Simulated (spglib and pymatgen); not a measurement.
## Sr(CeSe2)2 in I-42d

```cif
data_Ce8Se16Sr4
_chemical_formula_sum 'Sr4 Ce8 Se16'
_space_group_name_H-M_alt 'I-42d'
_space_group_IT_number 122
_space_group_name_Hall 'I -4 2bw'
_cell_length_a 9.07096
_cell_length_b 9.07096
_cell_length_c 9.06478
_cell_angle_alpha 90.000
_cell_angle_beta 90.000
_cell_angle_gamma 90.000
loop_
_atom_site_label
_atom_site_type_symbol
_atom_site_symmetry_multiplicity
_atom_site_Wyckoff_symbol
_atom_site_fract_x
_atom_site_fract_y
_atom_site_fract_z
_atom_site_occupancy
Sr1 Sr 4 b 0.00000 0.00000 0.50000 1
Ce1 Ce 8 d 0.25000 0.37323 0.37500 1
Se1 Se 16 e 0.17226 0.07679 0.19309 1
```

Question: What layers does a cut along (001) meet, and what is the surface unit cell?

Answer: Surface mesh 9.071 Å × 9.071 Å, angle 90.0°, area 82.28 Å². The stacking repeats (up to a lateral shift) every 4.532 Å. Layers (atoms within 0.1 Å grouped), per mesh:

```csv
layer,height (Å),atoms,formal charge,gap to next (Å)
1,0.00,Se2,-4,0.52
2,0.52,Sr,+2,0.52
3,1.03,Se2,-4,0.62
4,1.65,Ce2,+6,0.62
5,2.27,Se2,-4,0.52
6,2.78,Sr,+2,0.52
7,3.30,Se2,-4,0.62
8,3.92,Ce2,+6,0.62
```

With formal charges Sr +2, Ce +3, Se -2: every repeat unit of whole layers carries a dipole, Tasker type III (polar); the ideal cut needs charge compensation.

Structure: Materials Project mp-36819, relaxed with DFT. Worked out with spglib and pymatgen to 0.01 Å.
